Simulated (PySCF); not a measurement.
Gas-phase reaction: Al₂H₆ + Cl₂ + C₄H₆ (butadiene) → 2 Al(CH₃)₂Cl

Method: PySCF energies plus ideal-gas RRHO corrections (1 bar). † marks an energy on the PBE0/def2-TZVP geometry and frequencies; other levels use their own. MP2 and CCSD(T) freeze the core. 6-31G* has spherical d functions here. All species are closed-shell singlets. B3LYP is the form with VWN-RPA correlation. Methyl groups turn as free rotors in Al(CH₃)₂Cl. Al₂H₆, Al(CH₃)₂Cl: computed as isolated molecules; such fragments, hydroxides, amides, oligomers or adducts are transient or little studied in the gas. MP2 isn't extrapolated to the basis-set limit; its ΔH°(298 K) is -759.5 kJ in def2-SVP and -771.9 kJ in def2-TZVPP. CCSD(T) isn't extrapolated to the basis-set limit; its ΔH°(298 K) is -705.2 kJ in def2-SVP and -727.4 kJ in def2-TZVPP. The harmonic model lacks anharmonicity and excited electronic states, which grow with temperature; levels with a mode under 35 cm⁻¹ are left out. Internal rotation in C₄H₆ (butadiene) is treated as a harmonic vibration of one conformer, which makes the entropy rough.

ΔH° and ΔS° at 298 K: B3LYP/6-31G* -717 kJ, -86 J/K; CCSD(T)/def2-TZVPP† -727 kJ, -84 J/K; M06-2X/def2-TZVP† -765 kJ, -84 J/K; MP2/def2-TZVPP† -772 kJ, -84 J/K; PBE/def2-TZVP† -702 kJ, -84 J/K.

Question: With the heat capacities included, give log10 K (1 bar) at 800, 1000, 1200, 1800, 2000 K from B3LYP/6-31G*, CCSD(T)/def2-TZVPP†, M06-2X/def2-TZVP†, MP2/def2-TZVPP†, PBE/def2-TZVP†.

Answer: 
| T (K) | B3LYP/6-31G* | CCSD(T)/def2-TZVPP† | M06-2X/def2-TZVP† | MP2/def2-TZVPP† | PBE/def2-TZVP† |
|---|---|---|---|---|---|
| 800 | 42.2 | 43.0 | 45.5 | 45.9 | 41.4 |
| 1000 | 32.8 | 33.4 | 35.4 | 35.8 | 32.1 |
| 1200 | 26.4 | 27.0 | 28.7 | 29.0 | 25.9 |
| 1800 | 15.7 | 16.2 | 17.3 | 17.5 | 15.5 |
| 2000 | 13.6 | 14.0 | 15.0 | 15.2 | 13.4 |
